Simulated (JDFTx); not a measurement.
HfCd(001) slab cut from bulk HfCd (space group P4/nmm, indices of the conventional cell, lattice of the Materials Project entry mp-1007758, not re-optimised): 4 atoms in 4 planes, a 1x1 cell of 9.29 Å² (|a| = 3.047, |b| = 3.047 Å), 6.8 Å between the outermost planes, Hf outermost, slab composition Hf2Cd2, cell height 23.0 Å, 8×8×1 k mesh, Fermi smearing 0.01 Ha, no spin polarisation. Whether this polymorph is the ambient one wasn't checked. Neither spin polarisation nor a larger cell was tried.

Profiles through the double layer of this slab, charged, in CANDLE, acetonitrile, 1 M NaF; PBE, GBRV ultrasoft potentials, plane waves to 20/100 Ha, JDFTx (a modified build). z is the height above the outermost atoms, φ the plane-averaged electrostatic potential energy of an electron (zero in the bulk liquid), ρ_b the bound charge of solvent and ions, s the cavity shape function (0 in the solid, 1 in the liquid).

```
z (Å)  n (e/Å³)     s  φ (eV)  ρ_b (10⁻³ e/Å³)
-----  --------  ----  ------  ---------------
0.83     0.2174  0.00  -4.628             0.00
1.30     0.0602  0.00  -3.321            -0.16
1.77     0.0217  0.00  -1.550            -4.38
2.24     0.0071  0.02  -0.534           -10.07
2.71     0.0021  0.12  -0.243            -2.77
3.18     0.0006  0.26  -0.151            -0.53
3.65     0.0001  0.40  -0.104            -0.29
4.12     0.0000  0.54  -0.075            -0.20
4.59     0.0000  0.68  -0.056            -0.14
5.06     0.0000  0.82  -0.043            -0.09
5.53     0.0000  0.95  -0.034            -0.06
6.00     0.0000  1.00  -0.027            -0.04
6.46     0.0000  1.00  -0.022            -0.03
6.93     0.0000  1.00  -0.017            -0.02
7.40     0.0000  1.00  -0.014            -0.02
7.87     0.0000  1.00  -0.011            -0.01
```

### Question
Is the electrode positively or negatively charged, and roughly by how much?

### Answer
Positively: σ = 14.2 μC/cm² per face. The liquid's bound charge is of the opposite sign overall, and far from the surface φ decays with the screening length (2.1 Å).
